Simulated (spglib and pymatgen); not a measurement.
```cif
data_Ag8I8O24
_chemical_formula_sum 'Ag8 I8 O24'
_space_group_name_H-M_alt 'Pbca'
_space_group_IT_number 61
_space_group_name_Hall '-P 2ac 2ab'
_cell_length_a 5.71481
_cell_length_b 5.98187
_cell_length_c 17.24874
_cell_angle_alpha 90.000
_cell_angle_beta 90.000
_cell_angle_gamma 90.000
loop_
_atom_site_label
_atom_site_type_symbol
_atom_site_symmetry_multiplicity
_atom_site_Wyckoff_symbol
_atom_site_fract_x
_atom_site_fract_y
_atom_site_fract_z
_atom_site_occupancy
Ag1 Ag 8 c 0.02201 0.20954 0.46245 1
I1 I 8 c 0.00769 0.18524 0.16507 1
O1 O 8 c 0.13544 0.09586 0.07192 1
O2 O 8 c 0.24905 0.34280 0.20803 1
O3 O 8 c 0.33992 0.41508 0.38062 1
```

Q: Compute the powder pattern for Cu Kα radiation (λ = 1.54184 Å).

A: Simulated powder pattern, Cu Kα, λ = 1.54184 Å (kinematic, ideal powder, no thermal factors, no anomalous dispersion; the 30 strongest lines at most, above 1 %, up to 2θ = 90°):

| 2θ (°) | d (Å) | I/Imax (%) | hkl |
|---|---|---|---|
| 10.26 | 8.624 | 12 | (002) |
| 23.88 | 3.727 | 22 | (112) |
| 26.56 | 3.355 | 17 | (113) |
| 29.87 | 2.991 | 25 | (020) |
| 29.95 | 2.983 | 100 | (114) |
| 30.33 | 2.947 | 8.0 | (021) |
| 31.11 | 2.875 | 11 | (006) |
| 31.30 | 2.857 | 30 | (200) |
| 38.13 | 2.360 | 22 | (116) |
| 43.67 | 2.073 | 6.4 | (026) |
| 43.82 | 2.066 | 17 | (220) |
| 44.15 | 2.051 | 12 | (221) |
| 44.72 | 2.027 | 11 | (206) |
| 47.83 | 1.902 | 7.9 | (027) |
| 51.05 | 1.789 | 21 | (133) |
| 52.90 | 1.731 | 3.8 | (313) |
| 53.08 | 1.725 | 7.6 | (134) |
| 54.71 | 1.678 | 5.5 | (226) |
| 54.88 | 1.673 | 19 | (314) |
| 57.94 | 1.592 | 14 | (1 1 10) |
| 58.28 | 1.583 | 7.4 | (227) |
| 60.30 | 1.535 | 4.2 | (316) |
| 62.94 | 1.477 | 4.8 | (2 0 10) |
| 70.27 | 1.339 | 7.7 | (333) |
| 71.40 | 1.321 | 4.6 | (241) |
| 73.45 | 1.289 | 3.7 | (420) |
| 74.17 | 1.278 | 3.9 | (047) |
| 76.13 | 1.250 | 5.5 | (3 1 10) |
| 82.69 | 1.167 | 6.7 | (247) |
| 84.42 | 1.147 | 6.3 | (153)+(3 0 12) |

The structure is the DFT-relaxed one (GGA, GGA+U or r2SCAN) of Materials Project entry mp-1202188. By spglib and pymatgen, symprec 0.01 Å.
